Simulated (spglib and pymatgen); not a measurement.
This cell was written in a non-standard basis with a shifted origin.

```xyz
17
Lattice="-7.5574 -0.8013 -5.8939 5.9135 0.9968 -7.7181 1.4389 -4.8645 6.6631" Properties=species:S:1:pos:R:3 pbc="T T T"
Er     6.1519    -3.6758    -1.8197
Er     1.5312    -1.9197    -0.0283
Er    -1.6767    -0.1273   -10.9960
Er    -3.0179    -5.0207     2.2745
Er     0.4450    -4.0150     2.5053
Er    -0.5791    -4.6096    -0.9086
Er    -4.1856    -4.5059    -1.1060
Er     3.7131    -4.0869     1.3634
Er     0.1639    -1.9122    -6.1799
Er     3.9701    -1.5086    -3.2115
Er     1.2501     0.1830    -8.7135
Er    -2.2750    -2.3233    -2.9967
Fe    -5.2005    -2.6991    -3.0892
Fe    -0.6618    -1.9341    -9.0129
In    -2.1092    -2.4144     0.7550
In     0.8476    -1.9160    -3.1041
In    -2.9311    -2.3166    -6.0510
```

### Question
Find the space group, the conventional cell and the occupied Wyckoff positions.

### Answer
Tetragonal, point group 4/mmm, Pearson symbol tI34; the primitive cell holds 17 atoms. Sites, in one of the equivalent choices of origin:

Space group I4/mmm (No. 139); a = b = 9.617 Å, c = 9.774 Å, α = β = γ = 90.00°

```
atom  site  symmetry       x       y       z
----  ----  --------  ------  ------  ------
Er      8h      m.2m  0.3064  0.3064  0.0000
Er     16n       .m.  0.0000  0.2482  0.2062
In      2a     4/mmm  0.0000  0.0000  0.0000
In      4c      mmm.  0.0000  0.5000  0.0000
Fe      4e       4mm  0.0000  0.0000  0.3838
```

Coordinates from mp-1212895 of the Materials Project (computed, not measured). By spglib and pymatgen, symprec 0.01 Å.
